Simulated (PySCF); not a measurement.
Gas-phase reaction: 3 H₂SiO + i-Si₄H₁₀ ⇌ 3 SiO + 4 SiH₄

Computed with PySCF and rigid-rotor harmonic-oscillator thermochemistry at 1 bar. † marks an energy on the PBE0/def2-TZVP geometry and frequencies; other levels use their own. MP2 freezes the core. 6-31G* has spherical d functions here. All species are closed-shell singlets. B3LYP is the form with VWN-RPA correlation. H₂SiO: computed as isolated molecules; such fragments, hydroxides, amides, oligomers or adducts are transient or little studied in the gas. MP2 isn't extrapolated to the basis-set limit; its ΔH°(298 K) is -62.4 kJ in def2-SVP and -8.2 kJ in def2-TZVPP. The harmonic model lacks anharmonicity and excited electronic states, which grow with temperature; levels with a mode under 35 cm⁻¹ are left out. Internal rotation in i-Si₄H₁₀ is treated as a harmonic vibration of one conformer, which makes the entropy rough.

```
level               ΔE electronic, kJ  ΔH°(298 K), kJ  ΔS°(298 K), J/K  ΔG°(1200 K), kJ
------------------  -----------------  --------------  ---------------  ---------------
B3LYP/6-31G*                      -47             -56              339             -436
HF/def2-TZVP†                     -48             -57              339             -437
MP2/def2-SVP†                     -54             -62              339             -442
PBE/def2-SVP                       32              24              338             -355
PBE/def2-TZVP†                     41              33              339             -347
PBE0/def2-TZVP                     58              49              339             -331
r2SCAN/def2-TZVP†                  70              62              339             -318
ωB97M-V/def2-TZVP†                -26             -34              339             -414
ωB97X-V/def2-TZVP†                 38              29              339             -351
```
ΔH° is lowest at MP2/def2-SVP† and highest at r2SCAN/def2-TZVP†. No reference value is set beside these.
